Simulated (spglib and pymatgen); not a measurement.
Simulated powder pattern, Co Kα, λ = 1.79026 Å (kinematic, ideal powder, no thermal factors, no anomalous dispersion; the 14 strongest lines at most, above 1 %, up to 2θ = 90°):

| 2θ (°) | I/Imax (%) |
|---|---|
| 17.34 | 17 |
| 30.05 | 100 |
| 35.09 | 18 |
| 36.39 | 86 |
| 48.90 | 40 |
| 50.33 | 11 |
| 55.76 | 19 |
| 58.47 | 16 |
| 61.60 | 22 |
| 62.46 | 17 |
| 74.04 | 6.4 |
| 77.29 | 7.2 |
| 79.62 | 14 |
| 83.13 | 16 |

Q: Which structure gives this pattern?
A. CdO, Fm-3m (No. 225), a = b = c = 4.7220 Å, α = β = γ = 90.00°
B. RbCl, Pm-3m (No. 221), a = b = c = 3.9360 Å, α = β = γ = 90.00°
C. Rb2O, R-3m, hexagonal axes (No. 166), a = b = 4.3250 Å, c = 17.8170 Å, α = β = 90.00°, γ = 120.00°
D. MgO, Fm-3m (No. 225), a = b = c = 4.1940 Å, α = β = γ = 90.00°

A: C, Rb2O, R-3m, hexagonal axes (No. 166), a = b = 4.3250 Å, c = 17.8170 Å, α = β = 90.00°, γ = 120.00°

Other candidates: RbCl, DFT-relaxed, Materials Project mp-23299; MgO, DFT-relaxed, Materials Project mp-1265; CdO, DFT-relaxed, Materials Project mp-1132.

The structure is the DFT-relaxed one (GGA, GGA+U or r2SCAN) of Materials Project entry mp-753746. (spglib and pymatgen; tolerance 0.01 Å.)
